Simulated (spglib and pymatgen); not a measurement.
**LiIn(IO3)4 in P-1**

Space group P-1 (No. 2); a = 4.978 Å, b = 6.592 Å, c = 8.696 Å, α = 84.87°, β = 89.19°, γ = 89.33°

```
atom  site  symmetry       x       y       z
----  ----  --------  ------  ------  ------
Li      1f        -1  0.5000  0.0000  0.5000
In      1h        -1  0.5000  0.5000  0.5000
I       2i         1  0.5202  0.8045  0.1562
I       2i         1  0.0105  0.2825  0.2390
O       2i         1  0.7444  0.6236  0.0708
O       2i         1  0.7103  0.0402  0.1017
O       2i         1  0.2254  0.4878  0.3065
O       2i         1  0.2176  0.0654  0.3057
O       2i         1  0.3574  0.2328  0.6381
O       2i         1  0.7578  0.2689  0.3980
```

**Question.** Generate every atomic position in the conventional cell.

**Answer.** 18 atoms, in fractional coordinates:

```csv
atom,x,y,z
Li,0.5000,0.0000,0.5000
In,0.5000,0.5000,0.5000
I,0.4798,0.1955,0.8438
I,0.5202,0.8045,0.1562
I,0.0105,0.2825,0.2390
I,0.9895,0.7175,0.7610
O,0.2556,0.3764,0.9292
O,0.7444,0.6236,0.0708
O,0.2897,0.9598,0.8983
O,0.7103,0.0402,0.1017
O,0.2254,0.4878,0.3065
O,0.7746,0.5122,0.6935
O,0.2176,0.0654,0.3057
O,0.7824,0.9346,0.6943
O,0.3574,0.2328,0.6381
O,0.6426,0.7672,0.3619
O,0.2422,0.7311,0.6020
O,0.7578,0.2689,0.3980
```

Structure: Materials Project mp-973966, relaxed with DFT. Worked out with spglib and pymatgen to 0.01 Å.
